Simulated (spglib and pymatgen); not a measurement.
```
CELL_PARAMETERS angstrom
     -2.67410     2.67410     3.70392
      2.67410    -2.67410     3.70392
      2.67410     2.67410    -3.70392
ATOMIC_POSITIONS crystal
  Ca 0.75000 0.75000 0.00000
  Ca 0.25000 0.25000 0.00000
  B  0.36150 0.86150 0.22300
  B  0.63850 0.13850 0.77700
  B  0.86150 0.63850 0.50000
  B  0.13850 0.36150 0.50000
  C  0.65963 0.84037 0.50000
  C  0.34037 0.15963 0.50000
  C  0.84037 0.34037 0.18074
  C  0.15963 0.65963 0.81926
```

Question: Compute the reciprocal basis b1, b2, b3 (a_i·b_j = 2π δ_ij).

Answer: rows in 1/Å:
```
0.0000  1.1748  0.8482
1.1748  0.0000  0.8482
1.1748  1.1748  0.0000
```

Zone volume 2.341 Å⁻³.

Question: Reduce the Γ-centred 12×12×12 Monkhorst–Pack mesh by symmetry and time reversal: how many points are left?

Answer: 163 of 1728.

The structure is the DFT-relaxed one (GGA, GGA+U or r2SCAN) of Materials Project entry mp-10289. Worked out with spglib and pymatgen to 0.01 Å.
